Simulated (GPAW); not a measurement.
**Input and output of a self-consistent single point for SnPt (P1, 4 atoms in the cell) (GPAW)**

Computed with LDA (Perdew-Wang 92), GPAW PAW datasets LDA (gpaw-data 1.0.1) (plane waves; GPAW 25.7.0).

Input as run:

```python
from ase import Atoms
from ase.units import GPa
from gpaw import GPAW

atoms = Atoms(['Sn', 'Sn', 'Pt', 'Pt'],
              cell=[[4.144070, 0.000000, 0.000000],
                    [-2.072035, 3.588870, 0.000000],
                    [0.000000, 0.000000, 5.475580]],
              positions=[[2.043033, 1.176292, 4.074604],
                         [-0.027276, 2.436204, 1.376117],
                         [0.007132, -0.046052, 2.721905],
                         [0.049145, 0.022430, 0.040738]],
              pbc=True)

calc = GPAW(mode={'name': 'pw', 'ecut': 600},
            xc='LDA',
            kpts={'size': (5, 5, 4), 'gamma': True},
            occupations={'name': 'fermi-dirac', 'width': 0.1},
            nbands=-12,
            convergence={'density': 1e-05, 'energy': 1e-05},
            symmetry={'symmorphic': False, 'tolerance': 0.0005},
            maxiter=150)

atoms.calc = calc

energy = atoms.get_potential_energy()
print('Energy (eV):', round(energy, 6))
forces = atoms.get_forces()
print('Forces (eV/Ang):')
print(forces.round(5))
stress = atoms.get_stress()
print('Stress (GPa, Voigt):', (stress / GPa).round(4))
```

The program printed (abridged):

```
Input parameters:
  convergence: {density: 1e-05,
                energy: 1e-05}
  kpts: {gamma: True,
         size: (5, 5, 4)}
  maxiter: 150
  mode: {ecut: 600,
         name: pw}
  nbands: -12
  occupations: {name: fermi-dirac,
                width: 0.1}
  symmetry: {symmorphic: False,
             tolerance: 0.0005}

species:
  Sn:
    name: Tin
    Z: 50.0
    valence: 14
    core: 36
    charge: 0.0
    file: Sn.LDA.gz

    # Using partial waves for Sn as LCAO basis

  Pt:
    name: Platinum
    Z: 78.0
    valence: 16
    core: 62
    charge: 0.0
    file: Pt.LDA.gz

    # Using partial waves for Pt as LCAO basis

Reference energy: -1335924.671360  # eV

Spin-paired calculation

Convergence criteria:
 Maximum [total energy] change in last 3 cyles: 1e-05 eV / valence electron
 Maximum integral of absolute [dens]ity change: 1e-05 electrons / valence electron
 Maximum integral of absolute [eigenst]ate change: 4e-08 eV^2 / valence electron
 Maximum number of scf [iter]ations: 150

Symmetries present (total): 1
Symmetries with fractional translations: 0
100 k-points: 5 x 5 x 4 Monkhorst-Pack grid + [0.000000,0.000000,1/8]
51 k-points in the irreducible part of the Brillouin zone
       k-points in crystal coordinates                weights
   0:     0.00000000    0.00000000    0.00000000          1/100
   1:     0.00000000    0.00000000    0.25000000          2/100
   2:     0.00000000    0.00000000    0.50000000          1/100
   [... 7 lines left out ...]
          ...
  50:     0.40000000    0.40000000    0.50000000          2/100

Wave functions: Plane wave expansion
  Cutoff energy: 600.000 eV
  Number of coefficients (min, max): 2698, 2740
  Pulay-stress correction: 0.000000 eV/Ang^3 (de/decut=0.000000)

Occupation numbers: Fermi-Dirac:
  width: 0.1000  # eV

Eigensolver

Densities:
  Coarse grid: 24*24*32 grid
  Fine grid: 48*48*64 grid
  Total Charge: 0.000000

Density mixing:
  Method: separate
  Backend: pulay
  Linear mixing parameter: 0.05
  old densities: 5
  Damping of long wavelength oscillations: 50

Hamiltonian:
  XC and Coulomb potentials evaluated on a 48*48*64 grid
  External potential:
    NoExternalPotential

Number of atoms: 4
Number of atomic orbitals: 42
Number of bands in calculation: 42
Number of valence electrons: 60
Bands to converge: occupied

Density initialized from atomic densities
  42 bands from LCAO basis set

Atomic positions and initial magnetic moments

Positions:
   0 Sn     2.043033    1.176292    4.074604    ( 0.0000,  0.0000,  0.0000)
   1 Sn    -0.027276    2.436204    1.376117    ( 0.0000,  0.0000,  0.0000)
   2 Pt     0.007132   -0.046052    2.721905    ( 0.0000,  0.0000,  0.0000)
   3 Pt     0.049145    0.022430    0.040738    ( 0.0000,  0.0000,  0.0000)

Unit cell:
           periodic     x           y           z      points  spacing
  1. axis:    yes    4.144070    0.000000    0.000000    24     0.1495
  2. axis:    yes   -2.072035    3.588870    0.000000    24     0.1495
  3. axis:    yes    0.000000    0.000000    5.475580    32     0.1711

  Lengths:   4.144070   4.144070   5.475580
  Angles:   90.000000  90.000000 119.999999

Effective grid spacing dv^(1/3) = 0.1641

     iter     time        total  log10-change:
                         energy   eigst   dens
iter:   1 --:--:--   -28.490421
iter:   2 --:--:--   -28.360844   -1.22  -1.45
iter:   3 --:--:--   -28.014875   -1.23  -1.46
iter:   4 --:--:--   -27.735994   -2.75  -1.75
iter:   5 --:--:--   -27.572794   -2.04  -1.80
iter:   6 --:--:--   -27.598712   -2.84  -2.44
iter:   7 --:--:--   -27.558306   -3.03  -2.31
iter:   8 --:--:--   -27.559340   -4.49  -3.01
iter:   9 --:--:--   -27.558570   -4.69  -3.09
iter:  10 --:--:--   -27.558261   -4.89  -3.18
iter:  11 --:--:--   -27.558407c  -5.65  -3.31
iter:  12 --:--:--   -27.558307c  -6.19  -3.38
iter:  13 --:--:--   -27.558194c  -5.98  -3.41
iter:  14 --:--:--   -27.558057c  -5.71  -3.46
iter:  15 --:--:--   -27.558058c  -6.01  -4.02
iter:  16 --:--:--   -27.558044c  -6.91  -4.05
iter:  17 --:--:--   -27.558041c  -7.15  -4.33
iter:  18 --:--:--   -27.558041c  -8.15c -4.60
iter:  19 --:--:--   -27.558039c  -8.13c -4.64
iter:  20 --:--:--   -27.558039c  -9.37c -4.86
iter:  21 --:--:--   -27.558039c  -8.35c -4.88
iter:  22 --:--:--   -27.558038c  -8.89c -5.18c

Converged after 22 iterations.

Dipole moment: (-1.370145, 0.580440, -1.390497) |e|*Ang

Energy contributions relative to reference atoms: (reference = -1335924.671360)

Kinetic:         -5.413267
Potential:       +2.856135
External:        +0.000000
XC:             -23.733296
Entropy (-ST):   -0.041974
Local:           -1.246623
SIC:             +0.000000
--------------------------
Free energy:    -27.579025
Extrapolated:   -27.558038

Showing only first 2 kpts
 Kpt  Band  Eigenvalues  Occupancy
  0    28     10.08720    0.00003
  0    29     10.62623    0.00000
  0    30     10.86823    0.00000
  0    31     12.70739    0.00000

  1    28      9.36039    0.04441
  1    29     11.42975    0.00000
  1    30     11.60815    0.00000
  1    31     12.00185    0.00000

Fermi level: 8.98189

No gap
No difference between direct/indirect transitions
Energy (eV): -27.558038

Forces in eV/Ang:
  0 Sn    0.31996    0.09292    0.21426
  1 Sn    0.41834   -0.41428   -0.09539
  2 Pt   -0.30766    0.25569    0.56557
  3 Pt   -0.43090    0.06580   -0.68435

Stress tensor:
     0.024960     0.001120    -0.000031
     0.001120     0.035967     0.000784
    -0.000031     0.000784     0.037142
Stress (GPa, Voigt): [ 3.9990e+00  5.7626e+00  5.9508e+00  1.2560e-01 -4.9000e-03  1.7950e-01]
```

The run converged in 22 iterations. GPAW prints stress with tension positive.

The starting cell comes from a database of computed structures (which also holds hypothetical and non-ambient phases and stackings), without a prior relaxation at this level. Its atoms were displaced at random from the sites of space group no. 194. Spin-orbit coupling is off. Spin polarisation is off. With a pressure of about -5 GPa the cell is away from its equilibrium volume at this level.

Cost on one core of a shared machine: roughly 2 min.
